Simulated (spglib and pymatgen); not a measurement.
**Dy2Ti3Si4: a form to analyse**

Space group P4₁2₁2 (No. 92); a = b = 7.047 Å, c = 12.936 Å, α = β = γ = 90.00°

| atom | site | symmetry | x | y | z |
|---|---|---|---|---|---|
| Dy | 8b | 1 | 0.4993 | 0.1594 | 0.0340 |
| Ti | 8b | 1 | 0.3472 | 0.4919 | 0.3763 |
| Ti | 4a | ..2 | 0.1721 | 0.1721 | 0.5000 |
| Si | 8b | 1 | 0.0481 | 0.2904 | 0.3143 |
| Si | 8b | 1 | 0.2961 | 0.3699 | 0.1839 |

Primitive lattice vectors (Å):
```
 7.0472   0.0000   0.0000
 0.0000   7.0472   0.0000
 0.0000   0.0000  12.9359
```

Q: Give the reciprocal lattice vectors (with 2π) and the volume of the Brillouin zone.

A: rows in 1/Å:
```
0.8916  0.0000  0.0000
0.0000  0.8916  0.0000
0.0000  0.0000  0.4857
```

Zone volume 0.3861 Å⁻³.

Q: Reduce the Γ-centred 4×4×2 Monkhorst–Pack mesh by symmetry and time reversal: how many points are left?

A: 12 of 32.

Structure: Materials Project mp-19950, relaxed with DFT. (spglib and pymatgen; tolerance 0.01 Å.)
